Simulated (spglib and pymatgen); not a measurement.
Space group P4/nmm, origin choice 1 (No. 129); a = b = 3.9668 Å, c = 9.8922 Å, α = β = γ = 90.00°

```json
[
 {"atom": "Yb", "site": "2c", "symmetry": "4mm", "x": "0.5000", "y": "0.0000", "z": "0.2456"},
 {"atom": "Cu", "site": "2b", "symmetry": "-4m2", "x": "0.5000", "y": "0.5000", "z": "0.5000"},
 {"atom": "As", "site": "2a", "symmetry": "-4m2", "x": "0.0000", "y": "0.0000", "z": "0.0000"},
 {"atom": "As", "site": "2c", "symmetry": "4mm", "x": "0.0000", "y": "0.5000", "z": "0.3525"}
]
```

All As atoms are moved by 0.15 Å along [100], the rest is kept.

Give the symmetry of the changed crystal and its independent sites.

Orthorhombic, point group mm2 (order 4, from 16), Pearson symbol oP8. Geometry alone; nothing is said of energy. Sites in one of the equivalent settings:

Space group Pmn2₁ (No. 31); a = c = 3.967 Å, b = 9.892 Å, α = β = γ = 90.00°

```
atom  site  symmetry       x       y       z
----  ----  --------  ------  ------  ------
Yb      2a       m..  0.0000  0.2456  0.5000
Cu      2a       m..  0.5000  0.5000  0.5000
As      2a       m..  0.0000  0.0000  0.0378
As      2a       m..  0.5000  0.3525  0.0378
```

The structure is the DFT-relaxed one (GGA, GGA+U or r2SCAN) of Materials Project entry mp-542132. (spglib and pymatgen; tolerance 0.01 Å.)
